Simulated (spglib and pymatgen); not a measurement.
Film: EuSiPd, P2₁3 (No. 198), a = b = c = 6.4372 Å, α = β = γ = 90.00°.

Substrate: Ge, Fd-3m, origin choice 1 (No. 227), a = b = c = 5.6749 Å, α = β = γ = 90.00°; face (110).

Find a small coincidence cell for low-index faces of EuSiPd on Ge (110), and its misfit.

One answer among several that fit: lattice matching after Zur and McGill, cells up to 250 Å², about 3 % in length and 1 % in angle, strain as put on the film; geometry alone, chemistry at the interface ignored.

```json
[
 {"film face": "(001)", "film meshes": "none", "substrate meshes": "–", "area (Å²)": "–", "side 1 (Å)": "–", "side 2 (Å)": "–", "angle (°)": "–", "strain 1 (%)": "–", "strain 2 (%)": "–"},
 {"film face": "(110)", "film meshes": "3", "substrate meshes": "8", "area (Å²)": "182.2", "side 1 (Å)": "11.35", "side 2 (Å)": "16.05", "angle (°)": "90.0", "strain 1 (%)": "+1.8", "strain 2 (%)": "+1.8"},
 {"film face": "(111)", "film meshes": "none", "substrate meshes": "–", "area (Å²)": "–", "side 1 (Å)": "–", "side 2 (Å)": "–", "angle (°)": "–", "strain 1 (%)": "–", "strain 2 (%)": "–"},
 {"film face": "(211)", "film meshes": "none", "substrate meshes": "–", "area (Å²)": "–", "side 1 (Å)": "–", "side 2 (Å)": "–", "angle (°)": "–", "strain 1 (%)": "–", "strain 2 (%)": "–"}
]
```

Ge: Structure: Materials Project mp-32, relaxed with DFT.

Coordinates from mp-1102440 of the Materials Project (computed, not measured). By spglib and pymatgen, symprec 0.01 Å.
